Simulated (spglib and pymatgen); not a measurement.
A powder of Cs$_{3}$NiCl$_{5}$ is tetragonal.

Simulated powder pattern, Fe Kα, λ = 1.93735 Å (kinematic, ideal powder, no thermal factors, no anomalous dispersion; the 18 strongest lines at most, above 1 %, up to 2θ = 90°):

```json
[
 {"2θ (°)": "28.05", "I/Imax (%)": "34"},
 {"2θ (°)": "28.40", "I/Imax (%)": "78"},
 {"2θ (°)": "29.76", "I/Imax (%)": "31"},
 {"2θ (°)": "34.39", "I/Imax (%)": "27"},
 {"2θ (°)": "35.26", "I/Imax (%)": "100"},
 {"2θ (°)": "38.60", "I/Imax (%)": "41"},
 {"2θ (°)": "46.11", "I/Imax (%)": "24"},
 {"2θ (°)": "46.79", "I/Imax (%)": "16"},
 {"2θ (°)": "49.49", "I/Imax (%)": "13"},
 {"2θ (°)": "51.66", "I/Imax (%)": "14"},
 {"2θ (°)": "51.99", "I/Imax (%)": "17"},
 {"2θ (°)": "54.99", "I/Imax (%)": "11"},
 {"2θ (°)": "55.73", "I/Imax (%)": "14"},
 {"2θ (°)": "56.33", "I/Imax (%)": "14"},
 {"2θ (°)": "64.46", "I/Imax (%)": "16"},
 {"2θ (°)": "69.29", "I/Imax (%)": "13"},
 {"2θ (°)": "73.01", "I/Imax (%)": "13"},
 {"2θ (°)": "85.32", "I/Imax (%)": "11"}
]
```

Q: Assign Miller indices and find the cell.

A: Centring I, a = b = 9.2681 Å, c = 15.0885 Å, α = β = γ = 90.00°. Lines: 28.05° (211), 28.40° (202), 29.76° (004), 34.39° (220), 35.26° (213), 38.60° (310), 46.11° (224), 46.79° (215), 49.49° (314), 51.66° (411), 51.99° (206), 54.99° (332), 55.73° (420), 56.33° (413), 64.46° (424), 69.29° (406), 73.01° (523), 85.32° (604). The structure behind the pattern has space group I4/mcm (No. 140); the lines alone need not fix it.

The structure is the DFT-relaxed one (GGA, GGA+U or r2SCAN) of Materials Project entry mp-1189297. (spglib and pymatgen; tolerance 0.01 Å.)
